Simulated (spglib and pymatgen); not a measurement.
# SbIrS in Pca2₁

Space group Pca2₁ (No. 29); a = 6.081 Å, b = 6.067 Å, c = 6.084 Å, α = 90.00°, β = 90.00°, γ = 90.00°

| atom | site | symmetry | x | y | z |
|---|---|---|---|---|---|
| Sb | 4a | 1 | 0.3801 | 0.6343 | 0.3826 |
| Ir | 4a | 1 | 0.4902 | 0.2349 | 0.4995 |
| S | 4a | 1 | 0.3825 | 0.1268 | 0.1201 |

Task: Expand the sites to the full conventional cell.

Result: 12 atoms, in fractional coordinates:

| atom | x | y | z |
|---|---|---|---|
| Sb | 0.1199 | 0.6343 | 0.8826 |
| Sb | 0.3801 | 0.6343 | 0.3826 |
| Sb | 0.6199 | 0.3657 | 0.8826 |
| Sb | 0.8801 | 0.3657 | 0.3826 |
| Ir | 0.0098 | 0.2349 | 0.9995 |
| Ir | 0.4902 | 0.2349 | 0.4995 |
| Ir | 0.5098 | 0.7651 | 0.9995 |
| Ir | 0.9902 | 0.7651 | 0.4995 |
| S | 0.1175 | 0.1268 | 0.6201 |
| S | 0.3825 | 0.1268 | 0.1201 |
| S | 0.6175 | 0.8732 | 0.6201 |
| S | 0.8825 | 0.8732 | 0.1201 |

Structure: Materials Project mp-9270, relaxed with DFT. (spglib and pymatgen; tolerance 0.01 Å.)
